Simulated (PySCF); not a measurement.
Computed with B3LYP-D3(BJ)/def2-TZVP // PBE-D3(BJ)/def2-SVP run with PySCF. Isolated molecules, 0 K electronic values unless said otherwise. One relaxed conformer stands for a flexible species; it need not be the lowest. B3LYP has the VWN-RPA correlation part, as in Gaussian. 

Reference species: [Zr(OH)4] (neutral, multiplicity 1).

```json
{
 "coordination_number": "4",
 "HOMO": "-8.17 eV"
}
```

Changed species: [Zr(OH)2(H)2] (2 of 4 OH replaced by H; the reference has 0 of 4 OH replaced by H).

Give the shifts of the coordination number and HOMO.

the coordination number is nearly the same; the HOMO rises by 0.70 eV, to -7.47 eV.
